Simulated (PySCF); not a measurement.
Gas-phase reaction: 5 F2 + 4 C ⇌ 2 C2F5

Energies from PySCF, thermal terms from the rigid-rotor harmonic-oscillator model, ideal gas at 1 bar. † marks an energy on the PBE0/def2-TZVP geometry and frequencies; other levels use their own. CCSD(T) freezes the core. 6-31G* has spherical d functions here. Open shells (unrestricted): C (multiplicity 3, electronic degeneracy 9), C2F5 (multiplicity 2); the rest are closed-shell singlets. Spin-orbit splitting is ignored; it lowers the true energy and changes the entropy of C. B3LYP is the form with VWN-RPA correlation. C2F5: computed as isolated molecules; such fragments, hydroxides, amides, oligomers or adducts are transient or little studied in the gas. CCSD(T) isn't extrapolated to the basis-set limit. The harmonic model lacks anharmonicity and excited electronic states, which grow with temperature; levels with a mode under 35 cm⁻¹ are left out. Internal rotation in C2F5 is treated as a harmonic vibration of one conformer, which makes the entropy rough.

ΔH° and ΔS° at 298 K: B3LYP/6-31G* -4681 kJ, -957 J/K; B3LYP/def2-TZVP† -4635 kJ, -961 J/K; BLYP/def2-TZVP† -4507 kJ, -961 J/K; CCSD(T)/def2-SVP† -4611 kJ, -961 J/K.

Question: With the heat capacities included, give log10 K (1 bar) at 600, 800, 1200, 1400, 1800 K from B3LYP/6-31G*, B3LYP/def2-TZVP†, BLYP/def2-TZVP†, CCSD(T)/def2-SVP†.

Answer: 
```
T (K)  B3LYP/6-31G*  B3LYP/def2-TZVP†  BLYP/def2-TZVP†  CCSD(T)/def2-SVP†
-----  ------------  ----------------  ---------------  -----------------
600           357.3             353.0            341.8              350.9
800           255.3             252.0            243.6              250.4
1200          153.4             151.1            145.5              150.1
1400          124.3             122.4            117.6              121.5
1800           85.7              84.1             80.4               83.4
```
